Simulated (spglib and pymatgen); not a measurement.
**KNa$_{2}$(NiO$_{2}$)$_{2}$ in P2₁/c**

```cif
data_K4Na8Ni8O16
_chemical_formula_sum 'K4 Na8 Ni8 O16'
_space_group_name_H-M_alt 'P21/c'
_space_group_IT_number 14
_space_group_name_Hall '-P 2ybc'
_cell_length_a 5.82120
_cell_length_b 11.16729
_cell_length_c 9.08019
_cell_angle_alpha 90.000
_cell_angle_beta 114.298
_cell_angle_gamma 90.000
loop_
_atom_site_label
_atom_site_type_symbol
_atom_site_symmetry_multiplicity
_atom_site_Wyckoff_symbol
_atom_site_fract_x
_atom_site_fract_y
_atom_site_fract_z
_atom_site_occupancy
K1 K 4 e 0.16780 0.38810 0.45330 1
Na1 Na 4 e 0.10950 0.07950 0.39120 1
Na2 Na 4 e 0.10810 0.79730 0.37460 1
Ni1 Ni 4 e 0.54550 0.08230 0.30370 1
Ni2 Ni 4 e 0.50610 0.33310 0.25950 1
O1 O 4 e 0.22670 0.72080 0.16050 1
O2 O 4 e 0.71120 0.45210 0.24910 1
O3 O 4 e 0.29890 0.21460 0.26910 1
O4 O 4 e 0.23770 0.44400 0.17850 1
```

Q: How many optical modes are there at Γ, of which symmetry, and which show in IR and Raman spectra?

A: Point group 2/m, 36 atoms in the primitive cell, 108 modes. Γ = 27Ag + 27Bg + 27Au + 27Bu. Acoustic: Au + 2Bu. IR active: 26Au + 25Bu. Raman active: 27Ag + 27Bg. Silent: none. (Labels as in phonopy's character tables, standard setting.)

Structure: Materials Project mp-1204380, relaxed with DFT. Worked out with spglib and pymatgen to 0.01 Å.
